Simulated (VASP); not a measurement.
# SnTe: the relaxed cell at several levels, part 3 of 3

Aim: relax SnTe at several levels and hold each cell against experiment. LASPH is on for some levels and off for others; the table marks which. The start is a cell from a database of measured crystal structures.

VASP 6.6.1, plane waves and PAW; the level of theory is named at each step.

So far. Step 6 (Relaxation with PBE + D3(BJ)): It ends at 31.28 Å³/atom, under 0.05 % from the start, with 0.04 GPa left. The conventional cell has a = 6.302 Å. Against plain PBE, the dispersion term moves a by -1.7 %. Step 7 (Relaxation with r2SCAN + rVV10): It ends at 31.84 Å³/atom, +1.8 % from the start, with 0.01 GPa left. The conventional cell has a = 6.339 Å. Against plain r2SCAN, the dispersion term moves a by -0.5 %.

The database entry behind the starting cell differs from later determinations by our own check (about 0.3 % short), so it need not match the best structure at ambient conditions.

## 8. Relaxation with PBE + D4 (continued)

Level of this step: PBE with D4; plane waves and PAW (Sn_d, Te) (VASP).

OUTCAR, selected parts (step 8):

```text
  Edisp (eV):   -0.88083

  Total      -0.00695    -0.00695    -0.00695     0.00000     0.00000    -0.00000
  in kB      -0.17804    -0.17804    -0.17804     0.00000     0.00000    -0.00000
  external pressure =       -0.18 kB  Pullay stress =        0.00 kB

 POSITION                                       TOTAL-FORCE (eV/Angst)
 -----------------------------------------------------------------------------------
      0.00000      0.00000      0.00000        -0.000000     -0.000000     -0.000000
      3.15085      3.15085      3.15085         0.000000      0.000000      0.000000
 -----------------------------------------------------------------------------------
    total drift:                               -0.000000      0.000000      0.000000

  FREE ENERGIE OF THE ION-ELECTRON SYSTEM (eV)
  ---------------------------------------------------
  free  energy   TOTEN  =        -8.4283129406 eV

  energy  without entropy=       -8.4282712002  energy(sigma->0) =       -8.42829207

[... 3 parts as in an earlier step ...]

[... 1 further part left out ...]
[key lines of the parts left out:]
E-fermi :   7.0581
```

It ends at 31.28 Å³/atom, under 0.05 % from the start, with -0.02 GPa left. The conventional cell has a = 6.302 Å. Against plain PBE, the dispersion term moves a by -1.7 %.

## 9. Relaxation with vdW-DF-cx

This step: vdW-DF-cx; plane waves and PAW (Sn_d, Te) (VASP 6.6.1).

vdW-DF-cx takes its exchange from the same plasmon model as its correlation.

The input, INCAR:

```
SYSTEM = SnTe
PREC = Accurate
ENCUT = 520
EDIFF = 1E-06
NELM = 100
ISMEAR = -1
SIGMA = 0.05
LREAL = .FALSE.
ALGO = Normal
GGA = CX
AGGAC = 0
LUSE_VDW = .TRUE.
LASPH = .TRUE.
NBANDS = 16
LORBIT = 11
LWAVE = .FALSE.
LCHARG = .FALSE.
KPAR = 2
IBRION = 2
NSW = 60
ISIF = 3
EDIFFG = -0.01
```

The input, POSCAR:

```
SnTe
1.0
    0.0000000000      3.1508500000      3.1508500000
    3.1508500000      0.0000000000      3.1508500000
    3.1508500000      3.1508500000      0.0000000000
Sn Te
1 1
Direct
    0.0000000000      0.0000000000      0.0000000000
    0.5000000000      0.5000000000      0.5000000000
```

The input, KPOINTS:

```
Automatic mesh
0
Gamma
5 5 5
0 0 0
```

The projector-augmented-wave data sets are Sn_d and Te (PBE family, release 64).

Command:

```bash
$ mpirun -np 2 vasp_std
```

What it wrote:

```text
[banner, memory and clock lines left out]
running    2 mpi-ranks, on    1 nodes
[...]
[... a notice as in an earlier step ...]

 [... a notice as in an earlier step ...]

 LDA part: xc-table for (Slater+PW92), standard interpolation
 POSCAR, INCAR and KPOINTS ok, starting setup
[...]
entering main loop
       N       E                     dE             d eps       ncg     rms          rms(c)
DAV:   1     0.128786711085E+03    0.12879E+03   -0.96558E+03   320   0.142E+03
DAV:   2     0.723563604264E+01   -0.12155E+03   -0.11873E+03   368   0.362E+02
DAV:   3    -0.252963267497E+01   -0.97653E+01   -0.97458E+01   392   0.868E+01
DAV:   4    -0.278465373658E+01   -0.25502E+00   -0.25498E+00   400   0.157E+01
[...]
DAV:  10    -0.274771299239E+01    0.12403E-04   -0.62210E-05   408   0.711E-02    0.209E-02
DAV:  11    -0.274771478586E+01   -0.17935E-05   -0.32252E-05   392   0.484E-02    0.263E-02
DAV:  12    -0.274771482585E+01   -0.39989E-07   -0.23092E-06   336   0.120E-02
   1 F= -.27477148E+01 E0= -.27476935E+01  d E =-.274771E+01
[...]
N       E                     dE             d eps       ncg     rms          rms(c)
DAV:   1    -0.275253347444E+01   -0.48187E-02   -0.99555E-02   400   0.468E+00    0.391E-01
DAV:   2    -0.274885399634E+01    0.36795E-02   -0.60798E-03   408   0.118E+00    0.166E-01
DAV:   3    -0.274796137876E+01    0.89262E-03   -0.25421E-03   408   0.707E-01    0.338E-02
DAV:   4    -0.274793491100E+01    0.26468E-04   -0.75534E-05   368   0.796E-02    0.363E-02
DAV:   5    -0.274791901155E+01    0.15899E-04   -0.10553E-05   440   0.234E-02    0.706E-03
DAV:   6    -0.274791854834E+01    0.46320E-06   -0.13571E-06   224   0.183E-02
   2 F= -.27479185E+01 E0= -.27478981E+01  d E =-.203722E-03
 trial-energy change:   -0.000204  1 .order   -0.000173   -0.000384    0.000038
 step:   0.9357(harm=  0.9096)  dis= 0.00000  next Energy=    -2.747920 (dE=-0.205E-03)
 reached required accuracy - stopping structural energy minimisation
```

Run time: 2.3 min. Hardware: 2 MPI ranks of AMD EPYC 7R43, shared host; peak memory 0.87 GiB; 4.6 min of CPU time.

OUTCAR, selected parts (step 9):

```text
  Total       -0.0072456     -0.0072456     -0.0072456      0.0000000     -0.0000000     -0.0000000
  in kB       -0.1845789     -0.1845789     -0.1845789      0.0000000     -0.0000000     -0.0000000
  external PRESSURE =      -0.1845789 kB  Pullay stress =       0.0000000 kB

 POSITION                                       TOTAL-FORCE (eV/Angst)
 -----------------------------------------------------------------------------------
     -0.00000      3.15639      3.15639         0.000000      0.000000      0.000000
      3.15639      3.15639      3.15639         0.000000      0.000000     -0.000000
 -----------------------------------------------------------------------------------
    total drift:                               -0.000000     -0.000000      0.000000

  FREE ENERGIE OF THE ION-ELECTRON SYSTEM (eV)
  ---------------------------------------------------
  free  energy   TOTEN  =        -2.7479185483 eV

  energy  without entropy=       -2.7478776404  energy(sigma->0) =       -2.74789809

[... 2 parts as in an earlier step ...]

[... 2 further parts left out ...]
[key lines of the parts left out:]
E-fermi :   6.8514
```

It ends at 31.45 Å³/atom, +0.5 % from the start, with -0.02 GPa left. The conventional cell has a = 6.313 Å.

## 10. The cells as a table

This step: relaxed cells at several levels; plane waves and PAW (VASP 6.6.1).

Derived from the runs above.

Lengths are those of the conventional cell; cost is the wall time of each run, as given at its step, times its ranks, without the set-up around it; LASPH differs between rows, which moves results and costs too. Results by level, by row:

```tsv
level	volume (Å³/atom)	change from the start (%)	a (Å)	cost (core minutes)	LASPH
LDA	30.33	-3	6.237	0.767	off
PBEsol	31.02	-0.8	6.284	0.967	off
PBE	32.89	5.1	6.408	1.03	off
r2SCAN	32.36	3.4	6.373	5.13	on
PBE + D3(BJ)	31.28	0	6.302	0.42	off
r2SCAN + rVV10	31.84	1.8	6.339	11.3	on
PBE + D4	31.28	0	6.302	0.547	off
vdW-DF-cx	31.45	0.5	6.313	4.67	on
```

## 11. Outcome

```yaml
volume_lda: 30.33 Å³/atom
volume_pbesol: 31.02 Å³/atom
volume_pbe: 32.89 Å³/atom
volume_r2scan: 32.36 Å³/atom
volume_pbe_d3_bj: 31.28 Å³/atom
volume_r2scan_rvv10: 31.84 Å³/atom
volume_pbe_d4: 31.28 Å³/atom
volume_vdw_df_cx: 31.45 Å³/atom
```

What this shows: For SnTe the levels give volumes between 30.33 Å³/atom (LDA) and 32.89 Å³/atom (PBE), a spread of 8.4 %, while the cost of the finished runs spans a factor of 27. Against the volume of the start, a cell from experiment, PBE + D3(BJ) and PBE + D4 come nearest (under 0.05 %) and PBE lies farthest (+5.1 %); thermal expansion is in that cell alone. Within 2 % of it: PBEsol, PBE + D3(BJ), r2SCAN + rVV10, PBE + D4 and vdW-DF-cx. The costs hold the number of ionic steps as well as the price of the functional. Adding D3(BJ) to PBE changes the volume by -4.9 % (a by -1.7 %). Adding rVV10 to r2SCAN changes the volume by -1.6 % (a by -0.5 %). Adding D4 to PBE changes the volume by -4.9 % (a by -1.7 %). Within 0.02 Å all end in space group Fm-3m; the runs can't lower the symmetry of the start. LASPH is on for some levels and off for others, so differences between them are not the functional's alone. Each is a single relaxation on the plane waves of the start cell, so larger changes of volume carry a basis-set error that was not tested here. Zero-point and thermal expansion are not included.

[Lines on the potential files, build, host, timing and source positions are cut from VASP's logs without a mark.]

[Logs are printed without paths, hosts, clocks, repeated set-up lines and the standing remarks that a program may print on its own settings, such as how far it seeks lower states.]

[Hosts, paths, dates, database ids (printed as entryN), source tags and the programs' standing remarks are cut or masked in the printed files.]

[A measured line is paired with the nearest computed mode of its activity, which favours agreement.]

[In band tables of VASP the shares of atoms and orbitals are scaled to a sum of 1 inside the atoms' spheres.]
